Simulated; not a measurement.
A thermal frame of composition TiAl, cell Ti24Al24, brought to this temperature after a much hotter stage [in the run: it was liquid; mean temperature 2159 K (target 2160 K); density 3.11 g/cm³, volume +17 % from the start cell's; mean pressure -1.9 GPa against a target of 0], from MD with PBE at 2160 K. All values below come from PBE (plane waves, PAW).

```json
{
 "plane_wave_cutoff": "420 eV",
 "k-points": "one point, (1/4, 1/4, 1/4)",
 "Fermi-Dirac width": "0.186 eV",
 "spin": "not polarised; no spin-orbit coupling"
}
```

A check of the k-sampling: on the last frame of the same run a denser mesh moved the PBE forces by 0.035 eV/Å rms, the static pressure by 0.02 GPa and the free energy by 1 meV/atom.

```yaml
crystal:
  lattice:
    - [9.85872, 0.00000, 0.00000]
    - [0.00000, 9.85872, 0.00000]
    - [0.00000, 0.00000, 9.85872]
  atoms:
    - { symbol: Ti, position: [0.26649, 0.56355, 0.86603] }
    - { symbol: Ti, position: [0.11646, 0.66481, 0.10961] }
    - { symbol: Ti, position: [0.58234, 0.19015, 0.40359] }
    - { symbol: Ti, position: [0.95062, 0.86793, 0.92727] }
    - { symbol: Ti, position: [0.08637, 0.37149, 0.93675] }
    - { symbol: Ti, position: [0.73801, 0.51894, 0.67044] }
    - { symbol: Ti, position: [0.44128, 0.02841, 0.67600] }
    - { symbol: Ti, position: [0.63758, 0.24489, 0.14530] }
    - { symbol: Ti, position: [0.98467, 0.46049, 0.64559] }
    - { symbol: Ti, position: [0.37856, 0.23783, 0.92028] }
    - { symbol: Ti, position: [0.51658, 0.47133, 0.32473] }
    - { symbol: Ti, position: [0.81310, 0.32849, 0.86682] }
    - { symbol: Ti, position: [0.94162, 0.14244, 0.72712] }
    - { symbol: Ti, position: [0.96014, 0.65307, 0.38118] }
    - { symbol: Ti, position: [0.23302, 0.44543, 0.37520] }
    - { symbol: Ti, position: [0.32759, 0.03424, 0.41345] }
    - { symbol: Ti, position: [0.21366, 0.83691, 0.82227] }
    - { symbol: Ti, position: [0.93811, 0.36564, 0.22384] }
    - { symbol: Ti, position: [0.43166, 0.52095, 0.59006] }
    - { symbol: Ti, position: [0.32481, 0.49797, 0.14903] }
    - { symbol: Ti, position: [0.29902, 0.29578, 0.62210] }
    - { symbol: Ti, position: [0.08247, 0.84652, 0.59987] }
    - { symbol: Ti, position: [0.57644, 0.67127, 0.13510] }
    - { symbol: Ti, position: [0.95186, 0.61894, 0.84700] }
    - { symbol: Al, position: [0.58928, 0.94066, 0.29441] }
    - { symbol: Al, position: [0.58393, 0.45740, 0.91627] }
    - { symbol: Al, position: [0.21052, 0.02414, 0.11055] }
    - { symbol: Al, position: [0.61540, 0.26591, 0.68002] }
    - { symbol: Al, position: [0.78147, 0.02190, 0.51742] }
    - { symbol: Al, position: [0.83214, 0.55723, 0.04205] }
    - { symbol: Al, position: [0.48975, 0.73024, 0.79825] }
    - { symbol: Al, position: [0.73304, 0.02716, 0.80929] }
    - { symbol: Al, position: [0.71816, 0.94828, 0.04958] }
    - { symbol: Al, position: [0.94752, 0.16596, 0.04948] }
    - { symbol: Al, position: [0.16100, 0.11395, 0.85362] }
    - { symbol: Al, position: [0.05470, 0.87412, 0.28113] }
    - { symbol: Al, position: [0.18589, 0.29728, 0.17586] }
    - { symbol: Al, position: [0.03335, 0.25544, 0.47278] }
    - { symbol: Al, position: [0.17658, 0.62314, 0.62512] }
    - { symbol: Al, position: [0.84748, 0.77774, 0.16812] }
    - { symbol: Al, position: [0.86219, 0.79423, 0.67596] }
    - { symbol: Al, position: [0.67848, 0.68956, 0.41032] }
    - { symbol: Al, position: [0.32940, 0.80726, 0.53976] }
    - { symbol: Al, position: [0.47403, 0.96253, 0.97935] }
    - { symbol: Al, position: [0.84195, 0.08783, 0.27704] }
    - { symbol: Al, position: [0.69331, 0.74671, 0.88362] }
    - { symbol: Al, position: [0.80982, 0.39210, 0.46327] }
    - { symbol: Al, position: [0.35636, 0.77401, 0.21803] }
```

Problem. Give the forces on all atoms (eV/Å), the static pressure (no kinetic part).

Solution. 
```json
[
 {"atom": "Ti1", "Fx Fy Fz": "0.474 -1.017 0.894"},
 {"atom": "Ti2", "Fx Fy Fz": "-1.210 -0.240 -0.795"},
 {"atom": "Ti3", "Fx Fy Fz": "-0.139 0.389 0.837"},
 {"atom": "Ti4", "Fx Fy Fz": "0.876 1.540 0.409"},
 {"atom": "Ti5", "Fx Fy Fz": "-0.056 0.568 -0.575"},
 {"atom": "Ti6", "Fx Fy Fz": "-1.709 1.517 0.721"},
 {"atom": "Ti7", "Fx Fy Fz": "-0.111 0.239 0.149"},
 {"atom": "Ti8", "Fx Fy Fz": "0.122 0.145 -0.837"},
 {"atom": "Ti9", "Fx Fy Fz": "0.386 -1.276 0.332"},
 {"atom": "Ti10", "Fx Fy Fz": "0.738 0.490 0.258"},
 {"atom": "Ti11", "Fx Fy Fz": "0.572 -0.434 0.443"},
 {"atom": "Ti12", "Fx Fy Fz": "0.165 0.392 0.478"},
 {"atom": "Ti13", "Fx Fy Fz": "0.440 0.502 -1.235"},
 {"atom": "Ti14", "Fx Fy Fz": "0.013 -1.516 1.359"},
 {"atom": "Ti15", "Fx Fy Fz": "-0.538 0.976 2.130"},
 {"atom": "Ti16", "Fx Fy Fz": "-0.573 1.029 -0.965"},
 {"atom": "Ti17", "Fx Fy Fz": "1.338 0.007 0.718"},
 {"atom": "Ti18", "Fx Fy Fz": "-0.686 0.743 0.202"},
 {"atom": "Ti19", "Fx Fy Fz": "1.063 0.153 0.512"},
 {"atom": "Ti20", "Fx Fy Fz": "1.814 1.211 -2.048"},
 {"atom": "Ti21", "Fx Fy Fz": "-0.336 -0.834 0.369"},
 {"atom": "Ti22", "Fx Fy Fz": "-0.308 3.206 -1.621"},
 {"atom": "Ti23", "Fx Fy Fz": "1.089 0.420 -0.543"},
 {"atom": "Ti24", "Fx Fy Fz": "2.977 0.380 -2.089"},
 {"atom": "Al25", "Fx Fy Fz": "-0.633 -0.224 -0.175"},
 {"atom": "Al26", "Fx Fy Fz": "-1.158 0.359 0.216"},
 {"atom": "Al27", "Fx Fy Fz": "0.288 -0.618 -0.232"},
 {"atom": "Al28", "Fx Fy Fz": "-0.543 -0.202 0.032"},
 {"atom": "Al29", "Fx Fy Fz": "-0.058 -0.587 0.880"},
 {"atom": "Al30", "Fx Fy Fz": "-1.445 -1.606 2.065"},
 {"atom": "Al31", "Fx Fy Fz": "-3.741 -0.198 -1.641"},
 {"atom": "Al32", "Fx Fy Fz": "-1.559 0.223 -0.301"},
 {"atom": "Al33", "Fx Fy Fz": "-0.111 1.372 1.262"},
 {"atom": "Al34", "Fx Fy Fz": "-0.213 -0.951 -0.798"},
 {"atom": "Al35", "Fx Fy Fz": "0.557 -0.869 -0.211"},
 {"atom": "Al36", "Fx Fy Fz": "1.298 1.447 0.700"},
 {"atom": "Al37", "Fx Fy Fz": "-0.054 -2.933 -0.425"},
 {"atom": "Al38", "Fx Fy Fz": "1.029 -1.010 -0.726"},
 {"atom": "Al39", "Fx Fy Fz": "0.878 -1.375 -0.456"},
 {"atom": "Al40", "Fx Fy Fz": "-0.205 -0.497 0.851"},
 {"atom": "Al41", "Fx Fy Fz": "-2.536 -0.147 -0.687"},
 {"atom": "Al42", "Fx Fy Fz": "-0.231 -0.074 0.294"},
 {"atom": "Al43", "Fx Fy Fz": "1.506 -0.653 -0.149"},
 {"atom": "Al44", "Fx Fy Fz": "-0.853 -0.133 -0.299"},
 {"atom": "Al45", "Fx Fy Fz": "0.034 0.517 -0.121"},
 {"atom": "Al46", "Fx Fy Fz": "3.658 -0.273 1.184"},
 {"atom": "Al47", "Fx Fy Fz": "-1.334 -0.720 -1.352"},
 {"atom": "Al48", "Fx Fy Fz": "-0.972 0.560 0.985"}
]
```
- static pressure (no kinetic part): -2.52 GPa
